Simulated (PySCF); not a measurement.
Gas-phase reaction: SiCl2F2 + 2 Cl + O = SiOCl2 + 2 ClF

Method: PySCF energies plus ideal-gas RRHO corrections (1 bar). † marks an energy on the PBE0/def2-TZVP geometry and frequencies; other levels use their own. MP2 freezes the core. 6-31G* has spherical d functions here. Open shells (unrestricted): Cl (multiplicity 2), O (multiplicity 3); the rest are closed-shell singlets. Spin-orbit splitting is ignored; it lowers the true energy and changes the entropy of Cl, O. SiOCl2: computed as isolated molecules; such fragments, hydroxides, amides, oligomers or adducts are transient or little studied in the gas. MP2 isn't extrapolated to the basis-set limit.

```csv
level,"ΔH°(298 K), kJ"
BLYP/def2-TZVP†,-12
HF/6-31G*,…
MP2/def2-SVP†,152
PBE0/def2-QZVP†,59
ωB97X-V/def2-TZVP†,…
```

Q: Fill in the missing entries.

A: 
- HF/6-31G*, ΔH°(298 K), kJ: 551
- ωB97X-V/def2-TZVP†, ΔH°(298 K), kJ: 67
